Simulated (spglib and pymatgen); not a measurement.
**BaSe₂O₅: one structure**

Space group P2₁/c (No. 14); a = 4.5803 Å, b = 11.7586 Å, c = 9.8005 Å, α = γ = 90.00°, β = 92.35°

| atom | site | symmetry | x | y | z |
|---|---|---|---|---|---|
| Ba | 4e | 1 | 0.7558 | 0.3302 | 0.0372 |
| Se | 4e | 1 | 0.1872 | 0.1055 | 0.2424 |
| Se | 4e | 1 | 0.2677 | 0.4198 | 0.3549 |
| O | 4e | 1 | 0.2430 | 0.0588 | 0.4035 |
| O | 4e | 1 | 0.1555 | 0.6561 | 0.2587 |
| O | 4e | 1 | 0.1185 | 0.9641 | 0.1573 |
| O | 4e | 1 | 0.2868 | 0.3597 | 0.2007 |
| O | 4e | 1 | 0.2336 | 0.3097 | 0.4614 |

Problem. Compute the powder pattern for Ag Kα radiation (λ = 0.560885 Å).

Solution. Simulated powder pattern, Ag Kα, λ = 0.560885 Å (kinematic, ideal powder, no thermal factors, no anomalous dispersion; the 30 strongest lines at most, above 1 %, up to 2θ = 30°):

```
2θ (°)  d (Å)  I/Imax (%)                hkl
------  -----  ----------  -----------------
8.55    3.762          34              (022)
8.84    3.639          48              (031)
9.39    3.424          31           (-1 2 1)
9.42    3.414          42           (-1 0 2)
9.60    3.353         100              (121)
9.81    3.278          67     (-1 1 2)+(102)
10.19   3.157          44              (112)
10.23   3.145          36              (013)
10.52   3.060          18              (032)
10.81   2.977          54              (130)
10.95   2.940          31              (040)
11.28   2.854          60              (023)
13.36   2.411          14           (-1 4 1)
14.08   2.288          53              (200)
15.18   2.123          12              (104)
15.20   2.120          14              (052)
15.41   2.092          16              (150)
16.18   1.993          20           (-1 4 3)
16.53   1.951          29     (143)+(-2 3 1)
17.73   1.819          17              (062)
17.87   1.806          30     (-1 1 5)+(240)
18.39   1.755          25        (223)+(115)
19.82   1.630          22              (045)
19.98   1.616          16        (016)+(135)
20.07   1.610          11              (251)
20.49   1.577          18              (170)
22.11   1.462          14  (-1 6 4)+(-3 1 2)
22.28   1.452          18              (321)
23.78   1.361          12              (027)
23.99   1.350          11           (-2 4 5)
```

The structure is the DFT-relaxed one (GGA, GGA+U or r2SCAN) of Materials Project entry mp-28536. Worked out with spglib and pymatgen to 0.01 Å.
